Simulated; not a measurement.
**Slip systems of CaO (rock salt)**

These are PBE (plane waves to 420 eV, PAW) values and carry that method's errors.

Tilted periodic cells with one fault, atoms relaxed along the normal alone, height of the stack held; peaks read from 12 or 18 points a line.

No spin-orbit coupling.

```csv
"plane, cut and direction",highest fault energy (J/m²)
"{111}, gap 1.39 Å, along 1/2<110>",1.48
"{100}, gap 2.42 Å, along <100>",2.45
"{111}, gap 1.39 Å, along 1/2<112>",[?]
"{100}, gap 2.42 Å, along 1/2<110>",[?]
"{110}, gap 1.71 Å, along 1/2<110>",0.83
```

Problem. Complete the blanks.

Solution. 
- {111}, gap 1.39 Å, along 1/2<112>, highest fault energy (J/m²): 1.95
- {100}, gap 2.42 Å, along 1/2<110>, highest fault energy (J/m²): 1.50
